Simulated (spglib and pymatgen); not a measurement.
Space group P4/mnc (No. 128); a = b = 10.944 Å, c = 5.508 Å, α = β = γ = 90.00°

```
atom  site  symmetry       x       y       z
----  ----  --------  ------  ------  ------
Dy      8h       m..  0.2376  0.0781  0.0000
Si      8g       ..2  0.1721  0.3279  0.2500
Si      4e       4..  0.0000  0.0000  0.2473
Si      8h       m..  0.4736  0.1859  0.0000
Re      8h       m..  0.3524  0.3754  0.0000
Re      4d      2.22  0.0000  0.5000  0.2500
```

Q: Do the factor-group analysis of the Γ-point phonons.

A: Point group 4/mmm, 40 atoms in the primitive cell, 120 modes. Γ = 8A1g + 10A2g + 9B1g + 7B2g + 13Eg + 5A1u + 7A2u + 6B1u + 4B2u + 19Eu. Acoustic: A2u + Eu. IR active: 6A2u + 18Eu. Raman active: 8A1g + 9B1g + 7B2g + 13Eg. Silent: 10A2g + 5A1u + 6B1u + 4B2u. (Labels as in phonopy's character tables, standard setting.)

The structure is the DFT-relaxed one (GGA, GGA+U or r2SCAN) of Materials Project entry mp-1196838. Analysis: spglib and pymatgen, 0.01 Å.
